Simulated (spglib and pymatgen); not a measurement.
Total pair distribution g(r) of the ideal crystal, all pairs weighted alike, broadened by a Gaussian of σ = 0.08 Å:

```
r (Å) | g(r)
      1.6 |  0.00
      1.7 | # 0.14
      1.8 | ###### 0.89
      1.9 | ############ 1.90
      2.0 | ############### 2.28
      2.1 | ####### 1.02
      2.2 | # 0.11
      2.3 |  0.00
      2.4 |  0.00
      2.5 |  0.03
      2.6 | ### 0.52
      2.7 | ################# 2.62
      2.8 | ############################## 4.66
      2.9 | ##################### 3.25
      3.0 | ####### 1.02
      3.1 | # 0.13
      3.2 | # 0.09
      3.3 | ### 0.43
      3.4 | #### 0.63
      3.5 | ### 0.46
      3.6 | #### 0.63
      3.7 | #### 0.61
      3.8 | ###### 0.96
      3.9 | ######### 1.38
      4.0 | ######### 1.36
      4.1 | #### 0.68
      4.2 | # 0.12
      4.3 | # 0.19
      4.4 | ##### 0.77
      4.5 | ####### 1.01
      4.6 | ###### 0.94
      4.7 | ######## 1.24
      4.8 | ############### 2.28
      4.9 | ################ 2.41
      5.0 | ######## 1.21
      5.1 | ## 0.28
      5.2 | # 0.11
      5.3 | ###### 0.91
      5.4 | ############### 2.29
      5.5 | ############ 1.79
      5.6 | ######### 1.37
      5.7 | ##### 0.82
      5.8 | ## 0.27
      5.9 | #### 0.58
      6.0 | ###### 0.89
```

Q: To which candidate does the pair distribution belong?
(A) HgF2, Fm-3m (No. 225), a = b = c = 5.5564 Å, α = β = γ = 90.00°
(B) P2Ir, P2₁/c (No. 14), a = 5.7723 Å, b = 5.8067 Å, c = 5.8725 Å, α = γ = 90.00°, β = 111.25°
(C) IrF4, Fdd2 (No. 43), a = 9.2288 Å, b = 9.7359 Å, c = 5.6617 Å, α = β = γ = 90.00°
(D) CdF2, Fm-3m (No. 225), a = b = c = 5.4010 Å, α = β = γ = 90.00°

A: C, IrF4, Fdd2 (No. 43), a = 9.2288 Å, b = 9.7359 Å, c = 5.6617 Å, α = β = γ = 90.00°

Other candidates: P2Ir, DFT-relaxed, Materials Project mp-10155; HgF2, DFT-relaxed, Materials Project mp-8177; CdF2, DFT-relaxed, Materials Project mp-241.

Structure: Materials Project mp-13841, relaxed with DFT. Analysis: spglib and pymatgen, 0.01 Å.
